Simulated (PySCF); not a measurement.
Gas-phase reaction: 2 InHCl2 + H2 ⇌ 2 InH2Cl + Cl2

Energies from PySCF, thermal terms from the rigid-rotor harmonic-oscillator model, ideal gas at 1 bar. † marks an energy on the PBE0/def2-TZVP geometry and frequencies; other levels use their own. MP2 freezes the core. All species are closed-shell singlets. In: scalar-relativistic def2 core potential, no spin-orbit coupling. InHCl2, InH2Cl: computed as isolated molecules; such fragments, hydroxides, amides, oligomers or adducts are transient or little studied in the gas. MP2 isn't extrapolated to the basis-set limit; its ΔH°(298 K) is 423.7 kJ in def2-SVP and 405.3 kJ in def2-TZVPP. The harmonic model lacks anharmonicity and excited electronic states, which grow with temperature; levels with a mode under 35 cm⁻¹ are left out. Soft modes under 120 cm⁻¹ make the harmonic entropy rough for InHCl2.

ΔH° and ΔS° at 298 K: M06-2X/def2-TZVP† 403 kJ, 18 J/K; MP2/def2-SVP† 424 kJ, 18 J/K; MP2/def2-TZVPP† 405 kJ, 18 J/K; PBE/def2-SVP 372 kJ, 17 J/K; PBE0/def2-TZVP 371 kJ, 18 J/K.

With the heat capacities included, give log10 K (1 bar) at 500, 800, 1600, 1800, 2000 K from M06-2X/def2-TZVP†, MP2/def2-SVP†, MP2/def2-TZVPP†, PBE/def2-SVP, PBE0/def2-TZVP.


```
T (K)  M06-2X/def2-TZVP†  MP2/def2-SVP†  MP2/def2-TZVPP†  PBE/def2-SVP  PBE0/def2-TZVP
-----  -----------------  -------------  ---------------  ------------  --------------
500                -41.3          -43.4            -41.5         -38.0           -37.9
800                -25.6          -27.0            -25.8         -23.6           -23.5
1600               -12.6          -13.3            -12.7         -11.6           -11.6
1800               -11.2          -11.8            -11.2         -10.3           -10.2
2000               -10.0          -10.6            -10.1          -9.2            -9.2
```
